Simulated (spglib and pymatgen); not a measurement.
Space group I4/mmm (No. 139); a = b = 4.2127 Å, c = 9.5927 Å, α = β = γ = 90.00°

```json
[
 {"atom": "Yb", "site": "2a", "symmetry": "4/mmm", "x": "0.0000", "y": "0.0000", "z": "0.0000"},
 {"atom": "Si", "site": "4e", "symmetry": "4mm", "x": "0.0000", "y": "0.0000", "z": "0.3689"},
 {"atom": "Os", "site": "4d", "symmetry": "-4m2", "x": "0.0000", "y": "0.5000", "z": "0.2500"}
]
```

**Question.** Describe the stacking of atomic layers parallel to (001) and the surface mesh of an ideal cut.

**Answer.** Surface mesh 4.213 Å × 4.213 Å, angle 90.0°, area 17.75 Å². The stacking repeats (up to a lateral shift) every 4.796 Å. Layers (atoms within 0.1 Å grouped), per mesh:

```csv
layer,height (Å),atoms,gap to next (Å)
1,0.00,Yb,1.26
2,1.26,Si,1.14
3,2.40,Os2,1.14
4,3.54,Si,1.26
```

The structure is the DFT-relaxed one (GGA, GGA+U or r2SCAN) of Materials Project entry mp-567093. Worked out with spglib and pymatgen to 0.01 Å.
